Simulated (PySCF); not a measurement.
BH3Na, SMILES [BH3-][Na], charge -1. Coordinates come from a B3LYP-D3(BJ)/def2-TZVPD optimisation.

Level of theory: PySCF with B3LYP-D3(BJ)/def2-TZVPD.

Harmonic wavenumbers (cm⁻¹): 199, 300, 300, 817, 1162, 1162, 2485, 2586, 2586. Rotational constants (GHz): 116.6, 6.408, 6.408; symmetry number 3.

Q: Work out the zero-point energy and the ideal-gas rigid-rotor harmonic-oscillator thermochemistry at 298.15 K and 1 atm.

A: ZPE = ½ Σ hcν = ½ × 11597 cm⁻¹ = 69.36 kJ/mol. H − E(el) = 83.26 kJ/mol. Entropy in J/(mol K): translation 153.72, rotation 81.80, vibration 22.03, total 257.55. G − E(el) = 6.47 kJ/mol. Cp = 59.52 J/(mol K).
